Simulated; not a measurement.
**A homologous series of junctions, from (C≡C)1 chain with acetylide ends, between Co atomic chains**

Aim: the decay constant of the conductance with molecular length.

Method: DFT PBE, plane waves, PAW; relaxation of a junction, electrodes held but for their tips, in the first sound run; inputs show where later runs differ.

**1. The structure**

The cell holds 18 atoms: 12 Co and 6 C. Cell: a = 7.000 Å, b = 7.000 Å, c = 34.229 Å, α = 90.0°, β = 90.0°, γ = 90.0°. Electrodes: Co atomic chain; the apex atoms were set 10.579 Å apart; the free molecule is C#CC#CC#C. Regions: lower lead, 6 atoms (6 Co); bridge, 6 atoms (6 C); upper lead, 6 atoms (6 Co). Vacuum lies along a and b. The structure is stacked along c, and the current runs across the ab planes.

**2. Relaxing the junction, 18 atoms, molecule oligoyne 1, acetylide ends, units 1**

The bridge and the electrodes' tips relax, while 8 atoms stay at the lead's spacing, so that the ends still repeat as a lead. The cutoff is set under the files' recommended one to save time.

input.yaml

```yaml
crystal:
  lattice:
    - [7.0, 0.0, 0.0]
    - [0.0, 7.0, 0.0]
    - [0.0, 0.0, 34.2288148308]
  atoms:
    - { symbol: Co, position: [0.499999919, 0.499999973, 0.0], spin: 2.0 }
    - { symbol: Co, position: [0.499999919, 0.499999973, 0.062812575], spin: 2.0 }
    - { symbol: Co, position: [0.499999919, 0.499999973, 0.12562515], spin: 2.0 }
    - { symbol: Co, position: [0.499999919, 0.499999973, 0.188437725], spin: 2.0 }
    - { symbol: Co, position: [0.499999919, 0.499999973, 0.2512503], spin: 2.0 }
    - { symbol: Co, position: [0.499999919, 0.499999973, 0.314062875], spin: 2.0 }
    - { symbol: C, position: [0.49999991, 0.500000011, 0.371011969] }
    - { symbol: C, position: [0.499999914, 0.500000025, 0.406071173] }
    - { symbol: C, position: [0.49999999, 0.500000002, 0.451063807] }
    - { symbol: C, position: [0.500000059, 0.500000007, 0.486123618] }
    - { symbol: C, position: [0.50000009, 0.500000027, 0.531116252] }
    - { symbol: C, position: [0.50000004, 0.500000011, 0.566175456] }
    - { symbol: Co, position: [0.499999919, 0.499999973, 0.62312455], spin: 2.0 }
    - { symbol: Co, position: [0.499999919, 0.499999973, 0.685937125], spin: 2.0 }
    - { symbol: Co, position: [0.499999919, 0.499999973, 0.7487497], spin: 2.0 }
    - { symbol: Co, position: [0.499999919, 0.499999973, 0.811562275], spin: 2.0 }
    - { symbol: Co, position: [0.499999919, 0.499999973, 0.87437485], spin: 2.0 }
    - { symbol: Co, position: [0.499999919, 0.499999973, 0.937187425], spin: 2.0 }
magnetization:
  spin_polarized: true
kpoints:
  mp_grid: { grid: [1, 1, 1] }
scf:
  occupations: { method: fermi_dirac, width: 0.1 }
hamiltonian:
  xc: pbe
relax:
  constraints: [{ sites: [0, 1, 2, 3, 14, 15, 16, 17] }]
  f_tol: 0.07
  max_steps: 30
basis:
  ecutwfc: "340 eV"
```

Launch:

```sh
$ dft run input.yaml --threads 8 --pin off --max-ram 16384MiB --backend cpu --events-out ev --progress --plain --runs-dir out
```

Numbers of over 12 decimals in the logs are rounded to 6 here.

Log:

```text
Warning: the atoms were moved onto the symmetric positions of the space group found under crystal.symmetry.tolerance 1.0e-5 (fractional; no operation is sought that the atoms, as they stand in a round, miss by more than twice it, and no atom is moved by as much as it), and the run uses the moved positions. Before a round's move an operation carried an atom to 2.09e-6 Å from where it should land, the largest such dist [...]
Warning: basis.ecutwfc = 340 eV is below the records' recommended 420 eV, and the density's cutoff is lower with it unless basis.ecutrho_ratio is high enough to keep the records' density cutoff: compare with a run at a higher cutoff
Engine: dft, aarch64-unknown-linux-gnu
Pseudopotentials: kind: paw
Pseudopotential: Co, paw, valence charge 17, recommended cutoff 420 eV (normal), Co.paw
Pseudopotential: C, paw, valence charge 4, recommended cutoff 420 eV (normal), C.paw
Functional definition: PBE
  parameter kappa = 0.804
  parameter beta = 0.066725
  exchange = pbe_x(kappa = kappa, mu = beta*pi^2/3)
  correlation = pbe_c(beta = beta)
Crystal: 18 atoms, lattice volume = 1677.212 Å³
Basis set: ecut = 340 eV, 23995 PW (Γ), exchange–correlation on 90×90×432 points (8 copies of the dense FFT grid, shifted against one another)
Bands: 152, of which v1, the nominal top of the filled ones, is band 114 counted from 1 (113 counted from 0)
Symmetry: 16 space group operations
Space group: P4/mmm (ITA 123), of the structure as read, at distance tolerance 1.2e-4 Å
Magnetic group: BNS 123.339 (UNI 999), of the structure as read, at distance tolerance 1.2e-4 Å
k-points: 1
Non-local potential: Co, projectors of the file, l = 0: 3, l = 1: 2, l = 2: 3, l = 3: 1
Non-local potential: C, projectors of the file, l = 0: 2, l = 1: 2, l = 2: 1
PAW form: soft (Blöchl's): semilocal exchange-correlation on the pseudo side does not see the compensation charge
PAW one-centre angular grid: Co, 590 points (default); XC on 64 Gauss nodes
PAW one-centre angular grid: C, 110 points (default); XC on 64 Gauss nodes
Initial density: superposition of atomic densities (neutral atoms: chi_scale 0, normalization atom)
Starting moments: Σ|m| = 24 μB on 12 of 18 sites
Initial wavefunctions: pseudopotential atomic-orbital guess
Functional: x = pbe(κ = 0.804, μ = 0.219515), c = pbe(β = 0.066725)
SCF iter   1: F=—  HF=-62968.548917 eV  |F-HF|=—  |Δ(HF+E_count)|=         —  Δρ=3.39e-2 (↑3.39e-2 ↓1.98e-2)  dr2=4.51e1  dr2_m=5.10e0  M=27.833 μB ∫|m|=28.177 μB  β_m=0.30  ethr=3.10e-3  ⟨swp⟩=7.5  Hψ=1318  notcnv=0  defer=2
Mixer restart at iter 1: flushing history
preconditioner: auto → LDOS  [metal: Δε(μ)=0.079 eV  Ē_g=4.702 eV  σ=0.100 eV  W_gap=0.19  n_scr=200 (ndim 8)  ℏωp=10.2 eV  f_vac=0.662  D(μ)=37.49/eV (n_scr^D=208)]
spin=Collinear: LDOS preconditioning applied to the charge; magnetization (m = ρ↑ − ρ↓) channel mixes plain (no charge-response kernel on spin).
SCF iter   2: F=—  HF=-62968.153925 eV  |F-HF|=—  |Δ(HF+E_count)|=   3.95e-1  Δρ=1.88e-2 (↑1.88e-2 ↓1.41e-2)  dr2=1.49e1  dr2_m=2.62e0  M=27.977 μB ∫|m|=28.236 μB  β_m=0.49  ethr=3.10e-3  ⟨swp⟩=3.0  Hψ=565  notcnv=0  defer=21
SCF iter   3: F=—  HF=-62971.655296 eV  |F-HF|=—  |Δ(HF+E_count)|=    3.50e0  Δρ=3.60e-3 (↑3.60e-3 ↓3.43e-3)  dr2=1.22e0  dr2_m=9.75e-2  M=27.778 μB ∫|m|=28.130 μB  β_m=0.52  ethr=3.10e-3  ⟨swp⟩=3.0  Hψ=567  notcnv=0  defer=21
SCF iter   4: F=—  HF=-62972.162111 eV  |F-HF|=—  |Δ(HF+E_count)|=   5.07e-1  Δρ=1.52e-3 (↑1.36e-3 ↓1.52e-3)  dr2=1.58e-1  dr2_m=1.50e-2  M=27.607 μB ∫|m|=28.010 μB  β_m=0.60  ethr=5.36e-4  ⟨swp⟩=3.0  Hψ=544  notcnv=0  defer=21
SCF iter   5: F=—  HF=-62975.035909 eV  |F-HF|=—  |Δ(HF+E_count)|=         —  Δρ=1.71e-2 (↑1.30e-3 ↓1.71e-2)  dr2=7.21e-1  dr2_m=1.14e0  M=27.567 μB ∫|m|=28.048 μB  β_m=1.00  ethr=6.93e-5  ⟨swp⟩=2.0  Hψ=489  notcnv=0  defer=21  κ⁻¹=6.3e-3(r=3)
SCF iter   6: F=—  HF=-62973.253687 eV  |F-HF|=—  |Δ(HF+E_count)|=    1.78e0  Δρ=2.18e-3 (↑6.13e-4 ↓2.18e-3)  dr2=4.85e-2  dr2_m=2.31e-2  M=27.374 μB ∫|m|=27.845 μB  β_m=0.60  ethr=2.19e-5  ⟨swp⟩=2.0  Hψ=608  notcnv=0  defer=21
SCF iter   7: F=—  HF=-62973.263007 eV  |F-HF|=—  |Δ(HF+E_count)|=   9.32e-3  Δρ=7.48e-4 (↑6.95e-4 ↓7.48e-4)  dr2=1.07e-2  dr2_m=3.63e-3  M=27.460 μB ∫|m|=27.921 μB  β_m=0.63  ethr=2.13e-5  ⟨swp⟩=2.0  Hψ=524  notcnv=0  defer=21
SCF iter   8: F=—  HF=-62973.266907 eV  |F-HF|=—  |Δ(HF+E_count)|=   3.90e-3  Δρ=6.57e-4 (↑2.60e-4 ↓6.57e-4)  dr2=5.73e-3  dr2_m=2.03e-3  M=27.406 μB ∫|m|=27.868 μB  β_m=0.71  ethr=4.69e-6  ⟨swp⟩=2.0  Hψ=549  notcnv=0  defer=21
SCF iter   9: F=—  HF=-62973.268873 eV  |F-HF|=—  |Δ(HF+E_count)|=   1.97e-3  Δρ=3.91e-4 (↑1.19e-4 ↓3.91e-4)  dr2=1.97e-3  dr2_m=5.18e-4  M=27.407 μB ∫|m|=27.867 μB  β_m=0.63  ethr=2.51e-6  ⟨swp⟩=2.0  Hψ=425  notcnv=0  defer=21
SCF iter  10: F=—  HF=-62973.269104 eV  |F-HF|=—  |Δ(HF+E_count)|=   2.32e-4  Δρ=6.70e-5 (↑3.67e-5 ↓6.70e-5)  dr2=2.85e-5  dr2_m=3.65e-5  M=27.411 μB ∫|m|=27.869 μB  β_m=0.69  ethr=8.65e-7  ⟨swp⟩=2.0  Hψ=429  notcnv=0  defer=21
SCF iter  11: F=—  HF=-62975.850071 eV  |F-HF|=—  |Δ(HF+E_count)|=         —  Δρ=2.22e-2 (↑1.30e-4 ↓2.22e-2)  dr2=1.18e0  dr2_m=1.89e0  M=27.281 μB ∫|m|=27.734 μB  β_m=1.00  ethr=1.25e-8  ⟨swp⟩=2.0  Hψ=502  notcnv=0  defer=21  κ⁻¹=5.3e-6(r=7)
SCF iter  12: F=—  HF=-62972.992860 eV  |F-HF|=—  |Δ(HF+E_count)|=    2.86e0  Δρ=1.10e-2 (↑9.08e-3 ↓1.10e-2)  dr2=7.17e0  dr2_m=2.76e-1  M=27.438 μB ∫|m|=28.032 μB  β_m=0.69  ethr=2.19e-5  ⟨swp⟩=4.0  Hψ=847  notcnv=0  defer=26
SCF iter  13: F=—  HF=-62973.096506 eV  |F-HF|=—  |Δ(HF+E_count)|=   1.04e-1  Δρ=6.83e-3 (↑2.91e-3 ↓6.83e-3)  dr2=1.08e0  dr2_m=2.01e-1  M=27.364 μB ∫|m|=27.916 μB  β_m=0.72  ethr=2.19e-5  ⟨swp⟩=3.0  Hψ=803  notcnv=0  defer=21
SCF iter  14: F=—  HF=-62973.230402 eV  |F-HF|=—  |Δ(HF+E_count)|=   1.34e-1  Δρ=2.76e-3 (↑2.46e-3 ↓2.76e-3)  dr2=1.29e-1  dr2_m=5.16e-2  M=27.334 μB ∫|m|=27.837 μB  β_m=0.84  ethr=2.19e-5  ⟨swp⟩=3.0  Hψ=764  notcnv=0  defer=21
SCF iter  15: F=—  HF=-62973.286776 eV  |F-HF|=—  |Δ(HF+E_count)|=   5.64e-2  Δρ=1.89e-3 (↑1.03e-3 ↓1.89e-3)  dr2=9.59e-2  dr2_m=5.16e-3  M=27.339 μB ∫|m|=27.818 μB  β_m=0.79  ethr=2.19e-5  ⟨swp⟩=2.0  Hψ=628  notcnv=0  defer=25
SCF iter  16: F=—  HF=-62973.272560 eV  |F-HF|=—  |Δ(HF+E_count)|=   1.42e-2  Δρ=6.49e-4 (↑2.96e-4 ↓6.49e-4)  dr2=1.65e-2  dr2_m=8.40e-4  M=27.370 μB ∫|m|=27.837 μB  β_m=0.74  ethr=2.19e-5  ⟨swp⟩=2.0  Hψ=436  notcnv=0  defer=23
SCF iter  17: F=—  HF=-62973.271288 eV  |F-HF|=—  |Δ(HF+E_count)|=   1.27e-3  Δρ=2.52e-4 (↑1.14e-4 ↓2.52e-4)  dr2=1.16e-3  dr2_m=2.00e-4  M=27.390 μB ∫|m|=27.855 μB  β_m=0.69  ethr=7.23e-6  ⟨swp⟩=2.0  Hψ=411  notcnv=0  defer=21
[...]
SCF iter   1: F=—  HF=-62975.031543 eV  |F-HF|=—  |Δ(HF+E_count)|=         —  Δρ=6.54e-4 (↑5.87e-4 ↓6.54e-4)  dr2=3.27e-3  dr2_m=4.97e-3  M=27.579 μB ∫|m|=28.028 μB  β_m=0.65  ethr=1.78e-5  ⟨swp⟩=3.0  Hψ=617  notcnv=0  defer=21
preconditioner: auto → Resta (q_TF=auto, 1.956 Å⁻¹)  ε∞=5.0  [insulator: Δε(μ)=0.349 eV  Ē_g=5.217 eV  σ=0.100 eV  W_gap=0.52  n_scr=200 (ndim 8)  ℏωp=10.4 eV  f_vac=0.700  D(μ)=15.31/eV (n_scr^D=70)  ε∞_Penn≈5.0  vacuum switching on, ρ_ref=2.0e-3 e/Å³]
spin=Collinear: Resta preconditioning applied to the charge; magnetization (m = ρ↑ − ρ↓) channel mixes plain (no charge-response kernel on spin).
SCF iter   2: F=—  HF=-62975.032192 eV  |F-HF|=—  |Δ(HF+E_count)|=   6.50e-4  Δρ=2.47e-4 (↑2.26e-4 ↓2.47e-4)  dr2=2.98e-3  dr2_m=6.58e-4  M=27.576 μB ∫|m|=28.027 μB  β_m=0.54  ethr=1.43e-6  ⟨swp⟩=2.0  Hψ=478  notcnv=0  defer=21
SCF iter   3: F=—  HF=-62975.030387 eV  |F-HF|=—  |Δ(HF+E_count)|=   1.81e-3  Δρ=3.28e-4 (↑1.39e-4 ↓3.28e-4)  dr2=4.58e-2  dr2_m=4.70e-4  M=27.569 μB ∫|m|=28.022 μB  β_m=0.36  ethr=1.31e-6  ⟨swp⟩=2.0  Hψ=429  notcnv=0  defer=21  recentre
SCF iter   4: F=—  HF=-62975.033917 eV  |F-HF|=—  |Δ(HF+E_count)|=   3.53e-3  Δρ=8.46e-5 (↑5.95e-5 ↓8.46e-5)  dr2=7.06e-4  dr2_m=5.71e-5  M=27.575 μB ∫|m|=28.025 μB  β_m=0.34  ethr=1.31e-6  ⟨swp⟩=2.0  Hψ=393  notcnv=0  defer=21
SCF iter   5: F=—  HF=-62975.034348 eV  |F-HF|=—  |Δ(HF+E_count)|=   4.31e-4  Δρ=3.46e-5 (↑2.25e-5 ↓3.46e-5)  dr2=3.00e-5  dr2_m=8.27e-6  M=27.574 μB ∫|m|=28.025 μB  β_m=0.42  ethr=3.10e-7  ⟨swp⟩=2.0  Hψ=330  notcnv=0  defer=21
SCF iter   6: F=—  HF=-62975.034478 eV  |F-HF|=—  |Δ(HF+E_count)|=   1.31e-4  Δρ=2.18e-5 (↑1.25e-5 ↓2.18e-5)  dr2=1.23e-5  dr2_m=3.36e-6  M=27.574 μB ∫|m|=28.025 μB  β_m=0.48  ethr=1.32e-8  ⟨swp⟩=2.0  Hψ=453  notcnv=0  defer=21
SCF iter   7: F=—  HF=-62975.034505 eV  |F-HF|=—  |Δ(HF+E_count)|=   2.66e-5  Δρ=1.17e-5 (↑1.17e-5 ↓1.12e-5)  dr2=2.64e-6  dr2_m=1.60e-6  M=27.574 μB ∫|m|=28.025 μB  β_m=0.59  ethr=5.37e-9  ⟨swp⟩=2.0  Hψ=437  notcnv=0  defer=21
SCF iter   8: F=—  HF=-62975.034509 eV  |F-HF|=—  |Δ(HF+E_count)|=   4.42e-6  Δρ=5.35e-6 (↑3.38e-6 ↓5.35e-6)  dr2=1.02e-6  dr2_m=2.16e-7  M=27.573 μB ∫|m|=28.025 μB  β_m=0.61  ethr=1.16e-9  ⟨swp⟩=2.0  Hψ=452  notcnv=0  defer=21
SCF iter   9: F=—  HF=-62975.034509 eV  |F-HF|=—  |Δ(HF+E_count)|=   4.33e-7  Δρ=3.85e-6 (↑3.85e-6 ↓2.53e-6)  dr2=3.18e-7  dr2_m=7.49e-8  M=27.573 μB ∫|m|=28.025 μB  β_m=0.64  ethr=4.47e-10  ⟨swp⟩=2.0  Hψ=454  notcnv=0  defer=21
SCF iter  10: F=—  HF=-62975.034511 eV  |F-HF|=—  |Δ(HF+E_count)|=   1.86e-6  Δρ=1.89e-6 (↑1.26e-6 ↓1.89e-6)  dr2=1.04e-7  dr2_m=2.67e-8  M=27.573 μB ∫|m|=28.025 μB  β_m=0.76  ethr=1.40e-10  ⟨swp⟩=2.0  Hψ=437  notcnv=0  defer=21
SCF iter  11: F=—  HF=-62975.034511 eV  |F-HF|=—  |Δ(HF+E_count)|=   1.51e-7  Δρ=1.05e-6 (↑1.05e-6 ↓6.47e-7)  dr2=2.30e-8  dr2_m=6.70e-9  M=27.573 μB ∫|m|=28.025 μB  β_m=0.81  ethr=4.55e-11  ⟨swp⟩=2.0  Hψ=553  notcnv=0  defer=21
SCF iter  12: F=—  HF=-62975.034511 eV  |F-HF|=—  |Δ(HF+E_count)|=   3.24e-8  Δρ=7.27e-7 (↑7.27e-7 ↓6.29e-7)  dr2=1.92e-8  dr2_m=1.34e-9  M=27.573 μB ∫|m|=28.025 μB  β_m=0.72  ethr=1.01e-11  ⟨swp⟩=2.0  Hψ=538  notcnv=0  defer=21
SCF iter  13: F=—  HF=-62975.034511 eV  |F-HF|=—  |Δ(HF+E_count)|=   3.22e-8  Δρ=4.74e-7 (↑1.85e-7 ↓4.74e-7)  dr2=5.73e-8  dr2_m=1.16e-9  M=27.573 μB ∫|m|=28.025 μB  β_m=0.61  ethr=8.42e-12  ⟨swp⟩=2.0  Hψ=532  notcnv=0  defer=21  recentre
SCF iter  14: F=-62975.034511 eV  HF=-62975.034511 eV  |F-HF|=4.02e-8  |Δ(HF+E_count)|=   5.81e-8  Δρ=1.76e-6 (↑1.95e-7 ↓1.76e-6)  dr2=5.25e-8  dr2_m=1.14e-8  M=27.573 μB ∫|m|=28.025 μB  ethr=8.42e-12  ⟨swp⟩=1.0  Hψ=692  notcnv=0
SCF 6 converged in 14 iterations: F = -62975.034511 eV  dr2 = 5.25e-8
relax step   6: F+E_penalty+E_count = -62975.03451107 eV  Δ(F+E_penalty+E_count) = -1.472e-3 eV  max|allowed force component| = 3.393e-2 eV/Å  Δτ_max = 0.0142 Å  (14 SCF iters, accepted)
SCF converged after 14 iterations
Magnetization: 27.5728 μB (127.7864 up, 100.2136 down)
Absolute magnetization: 28.0246 μB (∫|ρ↑−ρ↓|, with the PAW one-centre terms)
Spin contamination: 0.2008 ħ² per cell (⟨S²⟩ above its minimum at these occupations)
Per-site moments (μB) at R_I (Å): [(2.028919, 0.886875), (2.026652, 0.886875), (2.050510, 0.886875), (2.039508, 0.886875), (2.100079, 0.902152), (1.938674, 0.764719), (0.014224, 0.518701), (0.027018, 0.518701), (0.017755, 0.515801), (0.017755, 0.515801), (0.027018, 0.518701), (0.014224, 0.518701), (1.938674, 0.764719), (2.100079, 0.902152), (2.039508, 0.886875), (2.050510, 0.886875), (2.026652, 0.886875), (2.028919, 0.886875)]
Free energy (F): -62975.034511 eV
Harris-Foulkes:  -62975.034511 eV  (|F-HF|=4.02e-8)
Internal energy: -62974.513962 eV  (E = F + TS)
E sigma→0 (E₀):  -62974.774237 eV
Entropy (-TS):   -0.520549 eV (-28.919 meV/atom)
Fermi energy:    -2.663317 eV
--- Per-component energies (eV) ---
  E_band       = -7428.252257
  E_kinetic    = 5929.326912
  E_local      = -94644.524308  (includes V_loc(G=0)·N_el)
  E_nonlocal   = 5793.333178
  E_hartree    = 42191.925947
  E_xc         = -2131.367086
  E_vxc        = -2728.598808  (∫ρ·V_xc dr)
  E_paw        = -18916.190674  (= ΣΔE_a)
  E_vpaw       = -6161.654987  (= ΣTr[D̂ρ^β])
  E_aug_tail   = 0.006538  (compensation charges beyond the density's cutoff)
  E_ewald      = -1197.024469
  E_smearing   = -0.520549  (= −TS)
  E_closure    = 0.000000  (closes the sum)
  Σ components = -62975.034511   (vs F -62975.034511, Δ=0.00e0)
--- Forces (eV/Å), atoms counted from 1 ---
  atom   1  Co     0.00000000     0.00000000     0.20693739
  atom   2  Co     0.00000000     0.00000000    -0.03033729
  atom   3  Co     0.00000000    -0.00000000     0.31730768
  atom   4  Co     0.00000000     0.00000000     0.38751730
  atom   5  Co     0.00000000     0.00000000     0.02997043
  atom   6  Co     0.00000000    -0.00000000    -0.03393415
  atom   7  C     -0.00000000    -0.00000000     0.00539140
  atom   8  C      0.00000000     0.00000000     0.00380761
  atom   9  C     -0.00000000     0.00000000     0.00663570
  atom  10  C     -0.00000000     0.00000000    -0.00663570
  atom  11  C      0.00000000     0.00000000    -0.00380761
  atom  12  C     -0.00000000     0.00000000    -0.00539140
  atom  13  Co     0.00000000    -0.00000000     0.03393415
  atom  14  Co     0.00000000     0.00000000    -0.02997043
  atom  15  Co    -0.00000000     0.00000000    -0.38751730
  atom  16  Co     0.00000000    -0.00000000    -0.31730768
  atom  17  Co    -0.00000000     0.00000000     0.03033729
  atom  18  Co     0.00000000    -0.00000000    -0.20693739
  max |Σ_I F_I| component: 8.33e-17 eV/Å
--- Relaxed structure (6 steps of the walk, 6 accepted, 0 SCFs on fresh bases) ---
  F+E_penalty+E_count = -62975.03451107 eV   max|allowed force component| = 3.393e-2 eV/Å
  atoms:
    - { symbol: Co, position: [0.500000, 0.500000, 0.0] }
    - { symbol: Co, position: [0.500000, 0.500000, 0.062812575] }
    - { symbol: Co, position: [0.500000, 0.500000, 0.12562515] }
    - { symbol: Co, position: [0.500000, 0.500000, 0.188437725] }
    - { symbol: Co, position: [0.500000, 0.500000, 0.256623] }
    - { symbol: Co, position: [0.500000, 0.500000, 0.320517] }
    - { symbol: C, position: [0.500000, 0.500000, 0.374678] }
    - { symbol: C, position: [0.500000, 0.500000, 0.411415] }
    - { symbol: C, position: [0.500000, 0.500000, 0.450328] }
    - { symbol: C, position: [0.500000, 0.500000, 0.486859] }
    - { symbol: C, position: [0.500000, 0.500000, 0.525773] }
    - { symbol: C, position: [0.500000, 0.500000, 0.562509] }
    - { symbol: Co, position: [0.500000, 0.500000, 0.616670] }
    - { symbol: Co, position: [0.500000, 0.500000, 0.680565] }
    - { symbol: Co, position: [0.500000, 0.500000, 0.7487497] }
    - { symbol: Co, position: [0.500000, 0.500000, 0.811562275] }
    - { symbol: Co, position: [0.500000, 0.500000, 0.874375] }
    - { symbol: Co, position: [0.500000, 0.500000, 0.937187425] }
```

The job ended after 31 s (8 threads of Arm Neoverse V2, shared host; peak memory 1.6 GiB; 3.7 min of CPU time).

The steps of the relaxation:

```tsv
step	energy less that of the first step (eV)	largest force component (eV/Å)
1	0.0000	8.8244
2	-1.3396	4.0074
3	-1.5975	2.4310
4	-1.7540	0.3018
5	-1.7615	0.0731
6	-1.7630	0.0339
```

Forces are held to the 16 operations that the run works with; a distortion that breaks them can't arise in this run.

The atoms that moved most (Å):

```tsv
atom	dx	dy	dz	length
Co6	0.000	0.000	0.221	0.221
Co13	0.000	0.000	-0.221	0.221
Co14	0.000	0.000	-0.184	0.184
Co5	0.000	0.000	0.184	0.184
C11	0.000	0.000	-0.183	0.183
C8	0.000	0.000	0.183	0.183
C7	0.000	0.000	0.125	0.125
C12	0.000	0.000	-0.125	0.125
```

Numbers from this step:

- energy at zero smearing: -62974.7742 eV
- total moment: 27.57 μB
- absolute moment: 28.02 μB

Site moment by atom:

```tsv
atom	site moment (μB)
Co1	2.03
Co2	2.03
Co3	2.05
Co4	2.04
Co5	2.10
Co6	1.94
C7	0.01
C8	0.03
C9	0.02
C10	0.02
C11	0.03
C12	0.01
Co13	1.94
Co14	2.10
Co15	2.04
Co16	2.05
Co17	2.03
Co18	2.03
```

The largest force component on a free atom ends at 0.034 eV/Å, under the limit of 0.07. The apex atoms end 10.14 Å apart, and their nearest bridge atoms lie at 1.85 Å (Co–C) and 1.85 Å (Co–C).

[end of part 1 of 4]

[Logs are printed without paths, hosts, clocks, repeated set-up lines and the standing remarks that a program may print on its own settings, such as how far it seeks lower states.]

[Hosts, paths, dates, database ids (printed as entryN), source tags and the programs' standing remarks are cut or masked in the printed files.]
